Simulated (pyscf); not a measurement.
Thermochemistry of product channels of HO–SiH₂–Cl on the singlet surface, in kJ/mol, from ωB97M-D3(BJ)/def2-TZVP energies (ideal gas, 1 atm, RRHO with modes under 100 cm⁻¹ raised to 100, one conformer, R ln 2 for rigid chiral ones). Optimised with ωB97X-D3(BJ)/def2-SVP in PySCF.

| products | ΔE | ΔH(298 K) | ΔG(298 K) | ΔG(600 K) |
|---|---|---|---|---|
| HO–SiH: [singlet] + HCl | (withheld) | +275.9 | +235.7 | +194.9 |
| HO–Si:–Cl [singlet] + H₂ | (withheld) | +127.3 | +93.1 | +56.9 |
| O=SiH–Cl + H₂ | (withheld) | +186.0 | +152.9 | +118.3 |

Question: Fill in the missing entries.

Answer: 
- HO–SiH: [singlet] + HCl, ΔE: +285.5
- HO–Si:–Cl [singlet] + H₂, ΔE: +140.5
- O=SiH–Cl + H₂, ΔE: +205.3

The channel to HO–Si:–Cl [singlet] + H₂ turns favourable between 298 and 1200 K (ΔG from +93.1 kJ/mol to -15.7 kJ/mol).

These are energies of the channels, which say nothing of barriers.
